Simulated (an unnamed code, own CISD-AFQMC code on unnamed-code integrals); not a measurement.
AlF2, SMILES `[F][Al-][F]` (lower singlet) (charge -1, multiplicity 1). This singlet lies 1.94 eV below the relaxed triplet at the level frozen-core CCSD(T)/aug-cc-pVTZ // PBE0-D3(BJ)/def2-TZVPD (unnamed code).

Z-matrix (Å, degrees):
```
Al
F 1 1.7249
F 1 1.7249 2 102.00
```
Charge -1, spin multiplicity 1.

Frozen-core correlation energies in aug-cc-pVDZ at a geometry from PBE0-D3(BJ)/def2-TZVPD, on an HF energy of -440.98337 Ha (<S^2> = 0.00, restricted and unstable towards unrestricted orbitals). Wave-function levels are from the unnamed code, the walk from an own CISD-AFQMC code on the unnamed code integrals (time step 0.005/Ha, trial state from CCSD amplitudes, largest double 0.13).

```
level    correlation energy (mHa)
-------  ------------------------
MP2                        -487.0
CCSD                       -497.0
CCSD(T)                    -509.4
```

Task: What correlation energy does phaseless AFQMC give, and where does it lie among these levels?

Result: -511.3 ± 0.4 mHa (one standard error). AFQMC minus each level: MP2 -24.3 mHa, CCSD -14.3 mHa, CCSD(T) -1.9 mHa.
